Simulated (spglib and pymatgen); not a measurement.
An unreduced description of a crystal follows.

```xyz
20
Lattice="0.0000 10.9272 0.0000 -4.8202 -5.4636 8.3676 0.0000 -10.9272 5.5784" Properties=species:S:1:pos:R:3 pbc="T T T"
Lu    -4.0735    -7.7014     9.5774
Lu    -4.0735    -4.8564    12.3665
Lu    -4.3376    -2.2378     9.5774
Lu    -4.3376   -10.3200    12.3665
Ni    -1.7954    -0.8153     5.3936
Ni    -1.7954   -11.7425     8.1828
Ni    -2.9277    -4.8160     9.5774
Ni    -0.6632     6.1113     1.2098
Ni    -0.6632     3.1854     3.9990
Ni    -2.9277     3.1854     6.7882
Si    -0.3347    -2.0046     3.9990
Si    -3.2561    -2.0046     6.7882
Si    -1.7954    -3.3965     5.3936
Si    -3.2561   -10.5532     9.5774
Si    -1.7954    -6.2789     8.1828
Si    -1.7954     1.7659     5.3936
Si    -0.3347     0.3740     1.2098
Si    -1.7954    -9.1613     8.1828
Si    -1.7954    -3.3965     8.1828
Si    -1.7954    -6.2789     5.3936
```

Task: Determine the space group and list the independent atoms.

Result: Orthorhombic, point group mmm, Pearson symbol oI40; the primitive cell holds 20 atoms. Sites, in one of the equivalent choices of origin:

Space group Ibam (No. 72); a = 9.6404 Å, b = 10.9272 Å, c = 5.5784 Å, α = β = γ = 90.00°

```json
[
 {"atom": "Lu", "site": "8j", "symmetry": "..m", "x": "0.2637", "y": "0.1302", "z": "0.0000"},
 {"atom": "Si", "site": "4b", "symmetry": "222", "x": "0.0000", "y": "0.5000", "z": "0.2500"},
 {"atom": "Si", "site": "8g", "symmetry": ".2.", "x": "0.0000", "y": "0.2362", "z": "0.2500"},
 {"atom": "Si", "site": "8j", "symmetry": "..m", "x": "0.3485", "y": "0.3912", "z": "0.0000"},
 {"atom": "Ni", "site": "4a", "symmetry": "222", "x": "0.0000", "y": "0.0000", "z": "0.2500"},
 {"atom": "Ni", "site": "8j", "symmetry": "..m", "x": "0.1175", "y": "0.3661", "z": "0.0000"}
]
```

Structure: Materials Project mp-1105977, relaxed with DFT. Worked out with spglib and pymatgen to 0.01 Å.
